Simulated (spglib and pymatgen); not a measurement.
Simulated powder pattern, Cu Kα, λ = 1.54184 Å (kinematic, ideal powder, no thermal factors, no anomalous dispersion; the 14 strongest lines at most, above 1 %, up to 2θ = 90°):

| 2θ (°) | I/Imax (%) |
|---|---|
| 37.48 | 26 |
| 37.89 | 100 |
| 38.36 | 24 |
| 54.61 | 8.3 |
| 54.71 | 16 |
| 67.90 | 17 |
| 68.12 | 8.3 |
| 68.70 | 8.1 |
| 69.05 | 16 |
| 79.98 | 2.6 |
| 80.98 | 10 |
| 82.15 | 2.4 |

Problem. Which structure gives this pattern?
(A) Cd8Ag5, I-43m (No. 217), a = b = c = 10.0323 Å, α = β = γ = 90.00°
(B) CdAg, Amm2 (No. 38), a = 4.7595 Å, b = 2.9508 Å, c = 5.4004 Å, α = β = γ = 90.00°
(C) CdAg, Cmmm (No. 65), a = 3.3612 Å, b = 4.7986 Å, c = 4.6933 Å, α = β = γ = 90.00°
(D) CdTe, Cmc2₁ (No. 36), a = 4.7211 Å, b = 8.0723 Å, c = 7.6369 Å, α = β = γ = 90.00°

Solution. C, CdAg, Cmmm (No. 65), a = 3.3612 Å, b = 4.7986 Å, c = 4.6933 Å, α = β = γ = 90.00°

Other candidates: CdTe, DFT-relaxed, Materials Project mp-685146; CdAg, DFT-relaxed, Materials Project mp-1226728; Cd8Ag5, DFT-relaxed, Materials Project mp-567857.

Structure: Materials Project mp-1226716, relaxed with DFT. Worked out with spglib and pymatgen to 0.01 Å.
